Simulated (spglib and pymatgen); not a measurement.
```cif
data_As2Nd2Pd2
_chemical_formula_sum 'Nd2 As2 Pd2'
_space_group_name_H-M_alt 'P63/mmc'
_space_group_IT_number 194
_space_group_name_Hall '-P 6c 2c'
_cell_length_a 4.36153
_cell_length_b 4.36153
_cell_length_c 7.83037
_cell_angle_alpha 90.000
_cell_angle_beta 90.000
_cell_angle_gamma 120.000
loop_
_atom_site_label
_atom_site_type_symbol
_atom_site_symmetry_multiplicity
_atom_site_Wyckoff_symbol
_atom_site_fract_x
_atom_site_fract_y
_atom_site_fract_z
_atom_site_occupancy
Nd1 Nd 2 a 0.00000 0.00000 0.00000 1
As1 As 2 d 0.66667 0.33333 0.25000 1
Pd1 Pd 2 c 0.33333 0.66667 0.25000 1
```

### Question
How many optical modes are there at Γ, of which symmetry, and which show in IR and Raman spectra?

### Answer
Point group 6/mmm, 6 atoms in the primitive cell, 18 modes. Γ = 2B1g + 2E2g + 3A2u + B2u + 3E1u + E2u. Acoustic: A2u + E1u. IR active: 2A2u + 2E1u. Raman active: 2E2g. Silent: 2B1g + B2u + E2u. (Labels as in phonopy's character tables, standard setting.)

Structure: Materials Project mp-8949, relaxed with DFT. By spglib and pymatgen, symprec 0.01 Å.
